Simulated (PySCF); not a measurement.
Gas-phase reaction: (CH3)2SiH2 + C2H2 (acetylene) + CH3CCl3 = SiH4 + 3 C2H3Cl

Computed with PySCF (xtb for GFN2) and rigid-rotor harmonic-oscillator thermochemistry at 1 bar. † marks an energy on the PBE0/def2-TZVP geometry and frequencies; other levels use their own. MP2 freezes the core. All species are closed-shell singlets. MP2 isn't extrapolated to the basis-set limit; its ΔH°(298 K) is 115.0 kJ in def2-SVP and 123.8 kJ in def2-TZVPP. The harmonic model lacks anharmonicity and excited electronic states, which grow with temperature; levels with a mode under 35 cm⁻¹ are left out. Internal rotation in (CH3)2SiH2, CH3CCl3 is treated as a harmonic vibration of one conformer, which makes the entropy rough.

```tsv
level	ΔE electronic, kJ	ΔH°(298 K), kJ	ΔS°(298 K), J/K	ΔG°(1000 K), kJ
GFN2-xTB	37	18	168	-140
HF/def2-TZVP†	56	43	178	-123
M06-2X/def2-TZVP†	110	97	178	-69
MP2/def2-TZVPP†	137	124	178	-42
PBE/def2-TZVP†	80	68	178	-99
PBE0/def2-TZVP	95	82	178	-84
LDA/def2-TZVP†	125	112	178	-54
ωB97M-V/def2-TZVP†	113	100	178	-66
```
ΔH° is lowest at GFN2-xTB and highest at MP2/def2-TZVPP†. No reference value is set beside these.
